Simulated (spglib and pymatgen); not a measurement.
Input:

```yaml
crystal:
  lattice:
    - [4.19523, 0.00000, 0.00000]
    - [-2.09762, 3.63318, 0.00000]
    - [0.00000, 0.00000, 4.19596]
  atoms:
    - { symbol: Pr, position: [0.00000, 0.00000, 0.00000] }
    - { symbol: Cu, position: [0.33333, 0.66667, 0.50000] }
    - { symbol: Ge, position: [0.66667, 0.33333, 0.50000] }
```

Question: Find the space group, the conventional cell and the occupied Wyckoff positions.

Answer: Hexagonal, point group -6m2, Pearson symbol hP3; the primitive cell holds 3 atoms. Sites, in one of the equivalent choices of origin:

Space group P-6m2 (No. 187); a = b = 4.1952 Å, c = 4.1960 Å, α = β = 90.00°, γ = 120.00°

```json
[
 {"atom": "Pr", "site": "1a", "symmetry": "-6m2", "x": "0.0000", "y": "0.0000", "z": "0.0000"},
 {"atom": "Cu", "site": "1d", "symmetry": "-6m2", "x": "0.3333", "y": "0.6667", "z": "0.5000"},
 {"atom": "Ge", "site": "1f", "symmetry": "-6m2", "x": "0.6667", "y": "0.3333", "z": "0.5000"}
]
```

Structure: Materials Project mp-1219977, relaxed with DFT. Analysis: spglib and pymatgen, 0.01 Å.
